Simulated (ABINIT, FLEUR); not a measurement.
A FLEUR input for a self-consistent single point of FeO (P1, 2 atoms in the cell) (DFT, PBE, all-electron FLAPW (FLEUR), scalar-relativistic valence):

Input of the input generator:

```
FeO
&input film=f /
0.0000000000 2.1312150000 2.1312150000
2.1312150000 -0.0000000000 2.1312150000
2.1312150000 2.1312150000 -0.0000000000
1.8897261246
1.0 1.0 1.0

2
26 0.0067570000 0.0026700000 -0.0059400000 : 4.00
8 0.4932430000 0.4973300000 0.5059400000 : 0.00

&comp jspins=2 /
&kpt div1=7 div2=7 div3=7 /
&end /
```

```xml
<?xml version="1.0" encoding="UTF-8" standalone="no"?>
<fleurInput fleurInputVersion="0.39">
   <comment>
      FeO                                                                                                 
   </comment>
   <calculationSetup>
      <cutoffs Kmax="4.6" Gmax="16.1" GmaxXC="16.1" numbands="0"/>
      <scfLoop itmax="100" minDistance="0.00001" maxIterBroyd="99" imix="Anderson" alpha="0.05" precondParam="0.0" spinf="2.0"/>
      <coreElectrons ctail="T" frcor="F" kcrel="0" coretail_lmax="0"/>
      <xcFunctional name="pbe" relativisticCorrections="F"/>
      <magnetism jspins="2"/>
      <soc l_soc="F" theta="0.0" phi="0.0" spav="F"/>
      <expertModes spex="0" secvar="F"/>
      <geometryOptimization l_f="T" forcealpha="1.0" forcemix="BFGS" epsdisp="0.00001" epsforce="0.00001"/>
      <ldaU l_linMix="F" mixParam="0.05" spinf="1.0"/>
   </calculationSetup>
   <cell>
      <bzIntegration valenceElectrons="22.0" mode="hist" fermiSmearingEnergy="0.00499791">
         <kPointListSelection listName="default-1"/>
         <!-- k-points included here -->
         <xi:include xmlns:xi="http://www.w3.org/2001/XInclude" href="kpts.xml"> </xi:include>
      </bzIntegration>
      <!-- symmetry operations included here -->
      <xi:include xmlns:xi="http://www.w3.org/2001/XInclude" href="sym.xml"> </xi:include>
      <bulkLattice scale="1.0">
         <bravaisMatrix>
            <row-1>    0.0000000000000000     4.0274126626393887     4.0274126626393887</row-1>
            <row-2>    4.0274126626393887     0.0000000000000000     4.0274126626393887</row-2>
            <row-3>    4.0274126626393887     4.0274126626393887     0.0000000000000000</row-3>
         </bravaisMatrix>
      </bulkLattice>
   </cell>
   <atomSpecies>
      <species name="Iron (Fe) 4.000" element="Fe" atomicNumber="26">
         <mtSphere radius="2.31" gridPoints="813" logIncrement="0.015"/>
         <atomicCutoffs lmax="10" lnonsphr="8"/>
         <electronConfig flipSpins="F">
            <coreConfig>(1s1/2) (2s1/2) (2p1/2) (2p3/2)</coreConfig>
            <valenceConfig>(3s1/2) (3p1/2) (3p3/2) (4s1/2) (3d3/2) (3d5/2)</valenceConfig>
            <stateOccupation state="(3d3/2)" spinUp="2.0" spinDown="0.4"/>
            <stateOccupation state="(3d5/2)" spinUp="3.0" spinDown="0.6"/>
         </electronConfig>
         <energyParameters s="4" p="4" d="3" f="4"/>
         <lo type="SCLO" l="0" n="3" eDeriv="0"/>
         <lo type="SCLO" l="1" n="3" eDeriv="0"/>
      </species>
      <species name="Oxygen (O)" element="O" atomicNumber="8">
         <mtSphere radius="1.30" gridPoints="461" logIncrement="0.023"/>
         <atomicCutoffs lmax="6" lnonsphr="4"/>
         <electronConfig flipSpins="F">
            <coreConfig>(1s1/2)</coreConfig>
            <valenceConfig>(2s1/2) (2p1/2) (2p3/2)</valenceConfig>
            <stateOccupation state="(2p1/2)" spinUp="0.6666666667" spinDown="0.6666666667"/>
            <stateOccupation state="(2p3/2)" spinUp="1.333333333" spinDown="1.333333333"/>
         </electronConfig>
         <energyParameters s="2" p="2" d="3" f="4"/>
      </species>
   </atomSpecies>
   <atomGroups>
      <atomGroup species="Iron (Fe) 4.000">
         <relPos label="                   1">.0067570000 .0026700000 -.0059400000</relPos>
         <force calculate="T" relaxXYZ="TTT"/>
      </atomGroup>
      <atomGroup species="Oxygen (O)">
         <relPos label="                   2">.4932430000 .4973300000 -.4940600000</relPos>
         <force calculate="T" relaxXYZ="TTT"/>
      </atomGroup>
   </atomGroups>
   <output dos="F" band="F" slice="F">
      <checks vchk="F" cdinf="F"/>
      <bandDOS minEnergy="-.5*Htr" maxEnergy="0.5*Htr" sigma="0.015" storeEVData="T"/>
      <vacuumDOS vacdos="F" integ="F" star="F" nstars="0" locx1="0.0" locy1="0.0" locx2="0.0" locy2="0.0" nstm="0" tworkf="0.0"/>
      <unfoldingBand unfoldBand="F" supercellX="1" supercellY="1" supercellZ="1"/>
      <plotting iplot="0" polar="F">
         <plot TwoD="T" vec1="  1.0  0.0  0.0" vec2="  0.0  1.0  0.0" vec3="  0.0  0.0  1.0" zero="  0.0  0.0  0.0" file="plot"/>
      </plotting>
      <chargeDensitySlicing numkpt="0" minEigenval="0.0" maxEigenval="0.0" nnne="0" pallst="F"/>
      <specialOutput eonly="F"/>
      <magneticCircularDichroism mcd="F" energyLo="-10.0" energyUp="0.0"/>
   </output>
  <!-- We include the file relax.xml here to enable relaxations (see documentation) -->
  <xi:include xmlns:xi="http://www.w3.org/2001/XInclude" href="relax.xml"> <xi:fallback/> </xi:include>
</fleurInput>
```

Task: Write the same calculation as an input for ABINIT.

Result: One input that does it (others would too):

```
# FeO, JTH v2.0 PBE PAW
pp_dirpath "./"
pseudos "Fe.GGA_PBE-JTH.xml, O.GGA_PBE-JTH.xml"
acell 5.6956216089 5.6956216089 5.6956216089
rprim
         0.0000000000    0.7071067812    0.7071067812
         0.7071067812    0.0000000000    0.7071067812
         0.7071067812    0.7071067812    0.0000000000
natom 2
ntypat 2
znucl 26 8
typat 1 2
xcart
         2.1242459270    2.1329562027    0.0200909638
         2.1381840731    2.1294737973    2.1111240362
      Angstrom
ecut 30
pawecutdg 60
pawxcdev 0
ixc 11
nsppol 2
spinat
      0 0 4
      0 0 0
occopt 3
tsmear 0.136 eV
nband 18
kptopt 1
ngkpt 7 7 7
nshiftk 1
shiftk 0 0 0
nstep 50
toldfe 1.0e-09
prtwf 0
prtden 0
enunit 2
```

Basis settings and potentials, where a program has them, do not carry over. This input uses DFT, PBE, plane waves, PAW (JTH v2.0 PBE PAW).

The starting cell comes from a database of computed structures (which also holds hypothetical and non-ambient phases and stackings), without a prior relaxation at this level. Its atoms were displaced at random from the sites of space group no. 225.
